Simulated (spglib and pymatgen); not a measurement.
**Dy2CO5 in Cmcm**

Space group Cmcm (No. 63); a = 3.7558 Å, b = 6.8079 Å, c = 15.0643 Å, α = β = γ = 90.00°

```
atom  site  symmetry       x       y       z
----  ----  --------  ------  ------  ------
Dy      8f       m..  0.0000  0.6646  0.0932
C       4c       m2m  0.0000  0.0738  0.7500
O       8f       m..  0.0000  0.0148  0.1740
O       8f       m..  0.0000  0.3362  0.0575
O       4c       m2m  0.0000  0.7393  0.2500
```

Do the factor-group analysis of the Γ-point phonons.

Point group mmm, 16 atoms in the primitive cell, 48 modes. Γ = 8Ag + 5B1g + 3B2g + 8B3g + 3Au + 8B1u + 8B2u + 5B3u. Acoustic: B1u + B2u + B3u. IR active: 7B1u + 7B2u + 4B3u. Raman active: 8Ag + 5B1g + 3B2g + 8B3g. Silent: 3Au. (Labels as in phonopy's character tables, standard setting.)

Coordinates from mp-1225362 of the Materials Project (computed, not measured). By spglib and pymatgen, symprec 0.01 Å.
